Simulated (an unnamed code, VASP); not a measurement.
**Cross-check of NiClF (2H NiFCl monolayer) between VASP and the unnamed code**

Wanted: the spread between two codes on one cell, functional and k mesh. Of the first pair: The structure shown is the start of the unnamed-code relaxation below; VASP solves that cell, so the two are compared at the walk's first step.

Calculated with the unnamed code; plane waves, with VASP 6.6.1 beside it; PBE, DFT+U.

### Step 1. The structure

The cell holds 3 atoms: 1 Ni, 1 F and 1 Cl. Cell: a = 3.204 Å, b = 3.204 Å, c = 15.580 Å, α = 90.0°, β = 90.0°, γ = 120.0°. As first built, before any earlier steps moved the atoms or strained the cell (in the runner's words): own sheet built from covalent radii; start for a relaxation. Vacuum lies along c.

### Step 2. The unnamed code: relaxation, PBE, DFT+U

The unnamed code runs on its default PAW (the set named soft_2) files.

The two programs are compared at the cell with which this relaxation starts, whose forces are those of its first step.

File input.yaml:

```yaml
crystal:
  lattice:
    - [3.204498221, 0.0, 0.0]
    - [-1.6022491105, 2.7751768658, 0.0]
    - [0.0, 0.0, 15.58]
  atoms:
    - { symbol: Ni, position: [0.0, 0.0, 0.5119557114], spin: 2.0 }
    - { symbol: F, position: [0.3333333333, 0.6666666667, 0.5807383443] }
    - { symbol: Cl, position: [0.3333333333, 0.6666666667, 0.4073059343] }
magnetization:
  spin_polarized: true
kpoints:
  mp_grid: { grid: [9, 9, 1] }
scf:
  occupations: { method: fermi_dirac, width: 0.05 }
  max_iter: 100
hamiltonian:
  xc: pbe
  hubbard: { sites: [{ species: Ni, l: d, u_eff: 3.0 }] }
relax:
  adjacent_minimum: "off"
  f_tol: 0.01
  max_steps: 60
  cell: { fix: [c, alpha, beta] }
```

Launch:

```
$ dft run input.yaml --threads 4 --pin off --max-ram 10240MiB --backend cpu --events-out ev --progress --plain --runs-dir out
```

Numbers of over 12 decimals in the logs are rounded to 6 here.

Log:

```text
Ni: projections on atomic orbitals take those of the free atom [Ne] 3s2 3p6 3d8 4s2, of charge +0.00 (hamiltonian.pseudopotentials.projection_atoms); the dataset's partial waves leave at most 1.6e-6 of an orbital's norm unspanned inside its sphere
F: projections on atomic orbitals take those of the free atom [He] 2s2 2p5, of charge +0.00 (hamiltonian.pseudopotentials.projection_atoms); the dataset's partial waves leave at most 1.6e-8 of an orbital's norm unspanned inside its sphere
Cl: projections on atomic orbitals take those of the free atom [Ne] 3s2 3p5, of charge +0.00 (hamiltonian.pseudopotentials.projection_atoms); the dataset's partial waves leave at most 2.1e-7 of an orbital's norm unspanned inside its sphere
Engine: dft, aarch64-unknown-linux-gnu
Pseudopotentials: kind: paw
Pseudopotential: Ni, paw, valence charge 18, recommended cutoff 420 eV (normal), Ni.paw
Pseudopotential: F, paw, valence charge 7, recommended cutoff 420 eV (normal), F.paw
Pseudopotential: Cl, paw, valence charge 7, recommended cutoff 420 eV (normal), Cl.paw
Functional definition: PBE
  parameter kappa = 0.804
  parameter beta = 0.066725
  exchange = pbe_x(kappa = kappa, mu = beta*pi^2/3)
  correlation = pbe_c(beta = beta)
Crystal: 3 atoms, lattice volume = 138.554 Å³
Basis set: ecut = 420 eV, 2741 PW (Γ), exchange–correlation on 48×48×216 points (8 copies of the dense FFT grid, shifted against one another)
Bands: 21, of which v1, the nominal top of the filled ones, is band 16 counted from 1 (15 counted from 0)
Symmetry: 6 space group operations
Space group: P3m1 (ITA 156), of the structure as read, at distance tolerance 5.2e-5 Å
Magnetic group: BNS 156.49 (UNI 1279), of the structure as read, at distance tolerance 5.2e-5 Å
k-points: 12 of 81 (time reversal used)
Non-local potential: Ni, projectors of the file, l = 0: 3, l = 1: 2, l = 2: 3, l = 3: 1
Non-local potential: F, projectors of the file, l = 0: 2, l = 1: 2, l = 2: 1
Non-local potential: Cl, projectors of the file, l = 0: 2, l = 1: 2, l = 2: 2
PAW form: soft (Blöchl's): semilocal exchange-correlation on the pseudo side does not see the compensation charge
PAW one-centre angular grid: Ni, 590 points (default); XC on 64 Gauss nodes
PAW one-centre angular grid: F, 110 points (default); XC on 64 Gauss nodes
PAW one-centre angular grid: Cl, 110 points (default); XC on 64 Gauss nodes
Initial density: superposition of atomic densities (neutral atoms: chi_scale 0, normalization atom)
Starting moments: Σ|m| = 2 μB on 1 of 3 sites
Initial wavefunctions: pseudopotential atomic-orbital guess
Functional: x = pbe(κ = 0.804, μ = 0.219515), c = pbe(β = 0.066725)
SCF iter   1: F=—  HF=-7725.809531 eV  |F-HF|=—  |Δ(HF+E_count)|=         —  Δρ=6.01e-2 (↑2.34e-2 ↓6.01e-2)  dr2=6.71e0  dr2_m=1.01e0  M=1.783 μB ∫|m|=1.809 μB  β_m=0.30  ethr=3.10e-3  ⟨swp⟩=7.6  Hψ=2786  notcnv=0
preconditioner: auto → none  [metal: Δε(μ)=0.119 eV  Ē_g=12.422 eV  σ=0.050 eV  W_gap=0.47  n_scr=10 (ndim 8)  ℏωp=15.5 eV  f_vac=0.647  D(μ)=2.21/eV (n_scr^D=8)  sad-step TF]
SCF iter   2: F=—  HF=-7725.698411 eV  |F-HF|=—  |Δ(HF+E_count)|=   1.11e-1  Δρ=3.44e-2 (↑1.41e-2 ↓3.44e-2)  dr2=1.24e0  dr2_m=3.55e-1  M=2.000 μB ∫|m|=2.048 μB  β_m=0.30  ethr=3.10e-3  ⟨swp⟩=2.5  Hψ=1159  notcnv=0
SCF iter   3: F=—  HF=-7725.945213 eV  |F-HF|=—  |Δ(HF+E_count)|=   2.47e-1  Δρ=2.65e-2 (↑7.27e-3 ↓2.65e-2)  dr2=4.60e-1  dr2_m=2.08e-1  M=2.000 μB ∫|m|=2.043 μB  β_m=0.30  ethr=3.10e-3  ⟨swp⟩=2.4  Hψ=1034  notcnv=0
SCF iter   4: F=—  HF=-7726.105083 eV  |F-HF|=—  |Δ(HF+E_count)|=   1.60e-1  Δρ=1.68e-2 (↑4.26e-3 ↓1.68e-2)  dr2=9.76e-2  dr2_m=1.04e-1  M=2.000 μB ∫|m|=2.051 μB  β_m=1.00  ethr=1.44e-3  ⟨swp⟩=2.2  Hψ=777  notcnv=0
SCF iter   5: F=—  HF=-7726.192188 eV  |F-HF|=—  |Δ(HF+E_count)|=   8.71e-2  Δρ=2.22e-3 (↑1.08e-3 ↓2.22e-3)  dr2=1.12e-2  dr2_m=7.37e-4  M=2.000 μB ∫|m|=2.069 μB  β_m=0.30  ethr=3.05e-4  ⟨swp⟩=3.0  Hψ=1107  notcnv=0
SCF iter   6: F=—  HF=-7726.279008 eV  |F-HF|=—  |Δ(HF+E_count)|=   8.68e-2  Δρ=4.38e-3 (↑5.26e-4 ↓4.38e-3)  dr2=3.19e-2  dr2_m=5.79e-3  M=2.000 μB ∫|m|=2.070 μB  β_m=1.00  ethr=3.51e-5  ⟨swp⟩=2.3  Hψ=1007  notcnv=0
SCF iter   7: F=—  HF=-7726.325178 eV  |F-HF|=—  |Δ(HF+E_count)|=   4.62e-2  Δρ=2.94e-3 (↑1.61e-3 ↓2.94e-3)  dr2=3.49e-2  dr2_m=5.84e-4  M=2.000 μB ∫|m|=2.068 μB  β_m=1.00  ethr=3.51e-5  ⟨swp⟩=2.3  Hψ=789  notcnv=0
SCF iter   8: F=—  HF=-7726.349730 eV  |F-HF|=—  |Δ(HF+E_count)|=   2.46e-2  Δρ=1.40e-3 (↑1.40e-3 ↓1.35e-3)  dr2=1.08e-2  dr2_m=7.47e-5  M=2.000 μB ∫|m|=2.065 μB  β_m=0.30  ethr=3.51e-5  ⟨swp⟩=2.3  Hψ=807  notcnv=0
Mixer restart at iter 8: flushing history
spin-set hold released at iteration 8 (site moments contracting): the magnetisation degrees of freedom join the quasi-Newton model from the next iteration; the mixer history was flushed
[...]
iter 1 solved again at ethr=4.59e-8 eV; its pass at ethr=3.10e-3 eV (dr2=1.47e-5 eV) is discarded
[...]
preconditioner: auto → none  [insulator: Δε(μ)=1.885 eV  Ē_g=12.213 eV  σ=0.050 eV  W_gap=1.00  n_scr=10 (ndim 8)  ℏωp=15.4 eV  f_vac=0.659  D(μ)=0.00/eV (n_scr^D=0)  ε∞_Penn≈2.6]
[...]
SCF 5 converged in 6 iterations: F = -7726.480287 eV  dr2 = 8.77e-9
relax step   5: F+E_penalty+E_count = -7726.48028745 eV  Δ(F+E_penalty+E_count) = -4.417e-5 eV  max|allowed force component| = 5.108e-3 eV/Å  Δτ_max = 0.0020 Å  P = -0.018 GPa  Ω = 140.294 Å³  energy of the carried Pulay correction = -1.071e-3 eV  fix = [c, alpha, beta]  reactions: c -0.043 GPa  (6 SCF iters, dr2 threshold 2.46e-8 eV, accepted)
Initial wavefunctions: pseudopotential atomic-orbital guess (no wavefunctions were taken with the density)
[...]
eigensolver tolerance schedule: the retry pair's looser diagonalisation over-reported the residual by 489.02 of it (diagonalisation noise at 0.75 of the residual, at the tolerance the schedule requests for it); recorded, not acted on — ethr = c·dr2/N_el stays at c = 1.0e-1
preconditioner: auto → none  [insulator: Δε(μ)=1.883 eV  Ē_g=12.190 eV  σ=0.050 eV  W_gap=1.00  n_scr=10 (ndim 8)  ℏωp=15.4 eV  f_vac=0.659  D(μ)=0.00/eV (n_scr^D=0)  ε∞_Penn≈2.6]
[...]
SCF iter   7: F=—  HF=-7726.481315 eV  |F-HF|=—  |Δ(HF+E_count)|=   4.55e-7  Δρ=1.24e-6 (↑2.73e-7 ↓1.24e-6)  dr2=6.56e-10  dr2_m=5.52e-10  M=2.000 μB ∫|m|=2.049 μB  β_m=0.75  ethr=2.67e-11  ⟨swp⟩=2.0  Hψ=730  notcnv=0
SCF iter   8: F=—  HF=-7726.481315 eV  |F-HF|=—  |Δ(HF+E_count)|=   8.29e-8  Δρ=8.66e-7 (↑3.32e-7 ↓8.66e-7)  dr2=1.13e-9  dr2_m=2.34e-10  M=2.000 μB ∫|m|=2.049 μB  β_m=0.82  ethr=2.05e-12  ⟨swp⟩=2.1  Hψ=892  notcnv=0
SCF iter   9: F=—  HF=-7726.481315 eV  |F-HF|=—  |Δ(HF+E_count)|=   1.68e-9  Δρ=8.11e-7 (↑6.51e-7 ↓8.11e-7)  dr2=1.38e-9  dr2_m=5.99e-11  M=2.000 μB ∫|m|=2.049 μB  β_m=0.68  ethr=2.05e-12  ⟨swp⟩=2.0  Hψ=888  notcnv=0
iter 10 met the thresholds in force, and the SCF goes on: an eigenvalue changes by 0.08 meV, over its tolerance of 0.05 meV (output.eigenvalues, Limitations)
SCF iter  10: F=-7726.481315 eV  HF=-7726.481315 eV  |F-HF|=3.37e-10  |Δ(HF+E_count)|=   3.88e-9  Δρ=9.50e-8 (↑6.78e-8 ↓9.50e-8)  dr2=1.18e-11  dr2_m=5.39e-12  M=2.000 μB ∫|m|=2.049 μB  β_m=0.74  ethr=1.00e-12  ⟨swp⟩=6.0  Hψ=3061  notcnv=0
iter 11 met the thresholds in force, and the SCF goes on: an eigenvalue changes by 1.02 meV, over its tolerance of 0.05 meV (output.eigenvalues, Limitations)
SCF iter  11: F=-7726.481315 eV  HF=-7726.481315 eV  |F-HF|=1.85e-9  |Δ(HF+E_count)|=   1.49e-9  Δρ=3.49e-8 (↑1.59e-8 ↓3.49e-8)  dr2=2.18e-12  dr2_m=6.55e-13  M=2.000 μB ∫|m|=2.049 μB  β_m=1.00  ethr=1.00e-12  ⟨swp⟩=5.0  Hψ=2460  notcnv=0
Mixer restart at iter 11: flushing history
SCF iter  12: F=-7726.481315 eV  HF=-7726.481315 eV  |F-HF|=2.46e-11  |Δ(HF+E_count)|=   1.85e-9  Δρ=9.67e-8 (↑3.23e-8 ↓9.67e-8)  dr2=3.64e-11  dr2_m=1.46e-12  M=2.000 μB ∫|m|=2.049 μB  β_m=1.00  ethr=1.00e-12  ⟨swp⟩=1.2  Hψ=508  notcnv=0  κ⁻¹=1.0e0(r=1)
SCF iter  13: F=-7726.481315 eV  HF=-7726.481315 eV  |F-HF|=7.28e-12  |Δ(HF+E_count)|=  1.18e-11  Δρ=2.49e-8 (↑7.85e-9 ↓2.49e-8)  dr2=1.49e-12  dr2_m=1.07e-13  M=2.000 μB ∫|m|=2.049 μB  ethr=1.00e-12  ⟨swp⟩=5.0  Hψ=2300  notcnv=0
SCF 6 converged in 13 iterations: F = -7726.481315 eV  dr2 = 1.49e-12
relax step   6: F+E_penalty+E_count = -7726.48131479 eV  Δ(F+E_penalty+E_count) = -1.027e-3 eV  max|allowed force component| = 5.099e-3 eV/Å  Δτ_max = 0.0000 Å  P = -0.003 GPa  Ω = 140.294 Å³  fix = [c, alpha, beta]  reactions: c -0.025 GPa  stress off target by 7.22e-3 GPa on what of the cell is left free  SCF on the basis re-selected at this cell (its energy is not comparable with the rows above)  (13 SCF iters)
basis re-selected at this cell: Δ(F+E_penalty+E_count) = -1.027e-3 eV, ΔP = +0.015 GPa vs the last step (what re-selecting the basis moved, of the pressure what is left beyond the Pulay correction that the steps carried, after the strain that the cell walked since its last selection, with what the two solves' SCF thresholds leave and, on support functions, any second-order correction that the steps lacked; it is no m [...]
SCF converged after 13 iterations
an eigenvalue changed by more than its tolerance at an iteration that met the thresholds in force, so the SCF went on 2 times, its first undamped step at iteration 11: the last check found none over its tolerance
Magnetization: 2.0000 μB (17.0000 up, 15.0000 down)
Absolute magnetization: 2.0478 μB (∫|ρ↑−ρ↓|, with the PAW one-centre terms)
Spin contamination: 0.0024 ħ² per cell (⟨S²⟩ above its minimum at these occupations)
Per-site moments (μB) at R_I (Å): [(1.625685, 0.907162), (0.065671, 0.907162), (0.205171, 0.986091)]
Free energy (F): -7726.481315 eV
Harris-Foulkes:  -7726.481315 eV  (|F-HF|=7.28e-12)
Internal energy: -7726.481315 eV  (E = F + TS)
E sigma→0 (E₀):  -7726.481315 eV
Fermi energy:    -2.792095 eV
--- Per-component energies (eV) ---
  E_band       = -824.160526
  E_kinetic    = 639.994826
  E_local      = -21539.510976  (includes V_loc(G=0)·N_el)
  E_nonlocal   = 745.182206
  E_hartree    = 10130.994117
  E_xc         = -267.539730
  E_vxc        = -327.981786  (∫ρ·V_xc dr)
  E_hubbard    = 0.486914  (on-site DFT+U / exact-exchange correction)
  E_vhub       = -11.512662  (the Hubbard potential's part of the band-sum identity)
  E_paw        = -2492.470670  (= ΣΔE_a)
  E_vpaw       = -592.322937  (= ΣTr[D̂ρ^β])
  E_aug_tail   = 0.002716  (compensation charges beyond the density's cutoff)
  E_ewald      = 5056.379282
  E_smearing   = -0.000000  (= −TS)
  E_closure    = -0.000000  (closes the sum)
  Σ components = -7726.481315   (vs F -7726.481315, Δ=0.00e0)
--- Forces (eV/Å), atoms counted from 1 ---
  atom   1  Ni     0.00000000    -0.00000000    -0.00241039
  atom   2  F     -0.00000000    -0.00000000    -0.00268814
  atom   3  Cl     0.00000000     0.00000000     0.00509873
  max |Σ_I F_I| component: 2.08e-7 eV/Å
--- Stress (GPa, compression-positive) ---
        0.007217       0.000000      -0.000000
        0.000000       0.007217       0.000000
       -0.000000       0.000000      -0.024861
  P = ⅓ Tr σ = -0.0035 GPa (-0.035 kbar)
Occupation matrices written to <dir>
--- Relaxed structure (5 steps of the walk, 5 accepted, 1 SCFs on fresh bases) ---
  F+E_penalty+E_count = -7726.48131479 eV   max|allowed force component| = 5.099e-3 eV/Å   (the final SCF, on the basis selected at the relaxed cell)
  cell:  # Å, volume = 140.2939 Å³
    - [3.224559, 0, 0]
    - [-1.612279, 2.792550, 0]
    - [0, 0, 15.58]
  atoms:
    - { symbol: Ni, position: [-2.2811856678503444e-18, -3.802944748044515e-17, 0.507037] }
    - { symbol: F, position: [0.333333, 0.666667, 0.582176] }
    - { symbol: Cl, position: [0.333333, 0.666667, 0.410788] }
```

Run time: 19 s. Hardware: 4 threads of Arm Neoverse V1, shared host; peak memory 0.47 GiB.

In the SCF lines HF is the Harris–Foulkes energy and dr2 the Hartree energy of the density residual, in eV; the loop may stop once dr2 is under the threshold and the program's other checks hold. Hψ counts applications of the Hamiltonian.

[end of part 1 of 3]

[Lines on the potential files, build, host, timing and source positions are cut from VASP's logs without a mark.]

[Logs are printed without paths, hosts, clocks, repeated set-up lines and the standing remarks that a program may print on its own settings, such as how far it seeks lower states.]

[Hosts, paths, dates, database ids (printed as entryN), source tags and the programs' standing remarks are cut or masked in the printed files.]

[VASP runs that did not converge can be left out without a line of their own.]
